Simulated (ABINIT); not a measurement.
Worked example: self-consistent single point of Si (Fd-3m, 2 atoms in the cell) in ABINIT.

Method: PBEsol, PAW (JTH v2.0 PBE PAW, files made for PBE) (plane waves; ABINIT 10.0.3).

```xyz
2
Lattice="0.0000 2.7155 2.7155 2.7155 0.0000 2.7155 2.7155 2.7155 0.0000" Properties=species:S:1:pos:R:3 pbc="T T T"
Si     0.0000     0.0000     0.0000
Si     1.3578     1.3578     1.3578
```

Reference input (self-consistent single point, DFT, PBE, plane waves, PAW (JTH v2.0 PBE PAW)): pseudos = [Si.GGA_PBE-JTH.xml]; ecut = 20 Ha; pawecutdg = 40 Ha; pawxcdev = 0; ixc = 11; occopt = 3; tsmear = 0.00036749 Ha; ngkpt = 7 7 7; nshiftk = 1; shiftk = 0 0 0; potentials = JTH v2.0 PBE PAW; nband = 9. This run's input differs from it in these lines:

```diff
@@ -18,3 +18,3 @@
 pawxcdev 0
-ixc 11
+ixc -116133
 occopt 3
```

Output, abridged:

```
--- !BeginCycle
solver: {iscf: 17, nstep: 80, nline: 4, wfoptalg: 10, }
tolerances: {tolvrs: 1.00E-11, }
...

     iter   Etot(hartree)      deltaE(h)  residm     nres2
 ETOT  1  -7.9536060653343    -7.954E+00 6.869E-02 4.180E+00
 ETOT  2  -7.9628317626680    -9.226E-03 5.617E-03 6.806E-01
 ETOT  3  -7.9613398497847     1.492E-03 2.373E-03 1.441E-02
 ETOT  4  -7.9614005294013    -6.068E-05 1.232E-03 3.249E-03
 ETOT  5  -7.9614252321459    -2.470E-05 1.089E-03 7.537E-05
   [... 4 lines left out ...]
 ETOT 10  -7.9614254215664    -5.424E-09 1.670E-04 8.498E-10
 ETOT 11  -7.9614254232965    -1.730E-09 9.997E-05 5.044E-10
 ETOT 12  -7.9614254238717    -5.752E-10 8.081E-05 5.320E-11
 ETOT 13  -7.9614254240689    -1.972E-10 4.440E-05 3.120E-12
 At SCF step   13       nres2   =  3.12E-12 < tolvrs=  1.00E-11 =>converged.

 Cartesian components of stress tensor (hartree/bohr^3)
  sigma(1 1)= -5.13291713E-06  sigma(3 2)=  0.00000000E+00
  sigma(2 2)= -5.13291713E-06  sigma(3 1)=  0.00000000E+00
  sigma(3 3)= -5.13291713E-06  sigma(2 1)=  0.00000000E+00

 ----iterations are completed or convergence reached----

 reduced coordinates (array xred) for    2 atoms
       0.000000000000      0.000000000000      0.000000000000
       0.250000000000      0.250000000000      0.250000000000
 cartesian forces (eV/Angstrom) at end:
    1      0.00000000000000     0.00000000000000     0.00000000000000
    2     -0.00000000000000    -0.00000000000000    -0.00000000000000
 frms,max,avg= 1.6863976E-28 1.6863976E-28   0.000E+00  0.000E+00  0.000E+00 e/A
   [... lines left out ...]
 Fermi (or HOMO) energy (hartree) =   0.20188   Average Vxc (hartree)=  -0.35388
   [... lines left out ...]
'-kT*entropy'       : -3.17970210781622E-14
total_energy        : -7.96142565853653E+00
total_energy_eV     : -2.16641409667291E+02
...

-Cartesian components of stress tensor (GPa)         [Pressure=  1.5102E-01 GPa]
- sigma(1 1)= -1.51015610E-01  sigma(3 2)=  0.00000000E+00
- sigma(2 2)= -1.51015610E-01  sigma(3 1)=  0.00000000E+00
- sigma(3 3)= -1.51015610E-01  sigma(2 1)=  0.00000000E+00

 Calculation completed.
```

The run converged in 13 iterations. Against the reference run the pressure goes from 1.93 to 0.15 GPa and the gap on the mesh goes from 0.583 to 0.467 eV.

The starting cell has typed, rounded lattice constants, without a prior relaxation at this level. The potentials were made for another functional than the one used.
